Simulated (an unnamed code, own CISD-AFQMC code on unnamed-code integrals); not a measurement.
HFSi, SMILES `F[SiH]` (excited triplet) (charge 0, multiplicity 3). This triplet is an excited state, 1.66 eV above the relaxed singlet at the level composite: frozen-core CCSD(T) with HF/cc-pV5Z and the correlation energy extrapolated as X^-3 from cc-pVQZ and cc-pV5Z, plus phaseless AFQMC minus CCSD(T) in cc-pVTZ // PBE0-D3(BJ)/def2-TZVP (unnamed code).

Cartesian coordinates (Å):
```xyz
3

F      1.3316    -0.2340     0.0000
Si    -0.0647     0.5598     0.0000
H     -1.2670    -0.3259     0.0000
```
Charge 0, spin multiplicity 3.

Frozen-core correlation energies in cc-pVTZ at a geometry from PBE0-D3(BJ)/def2-TZVP, on an HF energy of -388.97126 Ha (<S^2> = 2.01). Wave-function levels are from the unnamed code, the walk from an own CISD-AFQMC code on the unnamed code integrals (time step 0.005/Ha, trial state from CCSD amplitudes, largest double 0.04).

```tsv
level	correlation energy (mHa)
MP2	-331.5
CCSD	-344.7
CCSD(T)	-355.2
```

Task: What correlation energy does phaseless AFQMC give, and where does it lie among these levels?

Result: -356.1 ± 0.3 mHa (one standard error). AFQMC minus each level: MP2 -24.6 mHa, CCSD -11.3 mHa, CCSD(T) -0.9 mHa.
